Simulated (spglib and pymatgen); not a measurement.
Space group Pbam (No. 55); a = 9.464 Å, b = 15.936 Å, c = 3.027 Å, α = β = γ = 90.00°

| atom | site | symmetry | x | y | z |
|---|---|---|---|---|---|
| Na | 2d | ..2/m | 0.0000 | 0.5000 | 0.5000 |
| Ti | 4h | ..m | 0.2287 | 0.1428 | 0.5000 |
| Ga | 2a | ..2/m | 0.0000 | 0.0000 | 0.0000 |
| Ga | 4g | ..m | 0.0086 | 0.3004 | 0.0000 |
| Ga | 4h | ..m | 0.3055 | 0.3529 | 0.5000 |
| O | 4h | ..m | 0.1064 | 0.0536 | 0.5000 |
| O | 4g | ..m | 0.3618 | 0.4082 | 0.0000 |
| O | 4h | ..m | 0.1080 | 0.3562 | 0.5000 |
| O | 4g | ..m | 0.1409 | 0.2036 | 0.0000 |
| O | 4g | ..m | 0.3562 | 0.1048 | 0.0000 |
| O | 4h | ..m | 0.3867 | 0.2450 | 0.5000 |

Problem. Treat the ions as point charges Na +1, Ti +4, Ga +3, O -2: what are the Madelung potentials and the lattice sum per formula unit?

Solution. Ewald energy -741.06 eV per NaTi2Ga5O12 (-71502 kJ/mol). Potentials: Na (2d) -14.35 V, Ti (4h) -41.74 V, Ga (2a) -38.01 V, Ga (4g) -33.57 V, Ga (4h) -34.36 V, O (4h at 0.106, 0.054, 0.500) 23.94 V, O (4g at 0.362, 0.408, 0.000) 24.50 V, O (4h at 0.108, 0.356, 0.500) 24.44 V, O (4g at 0.141, 0.204, 0.000) 27.73 V, O (4g at 0.356, 0.105, 0.000) 24.54 V, O (4h at 0.387, 0.245, 0.500) 27.92 V (zero of potential: the cell average). This is the point-charge term alone, without repulsion, polarisation or covalency.

Coordinates from mp-554441 of the Materials Project (computed, not measured). Analysis: spglib and pymatgen, 0.01 Å.
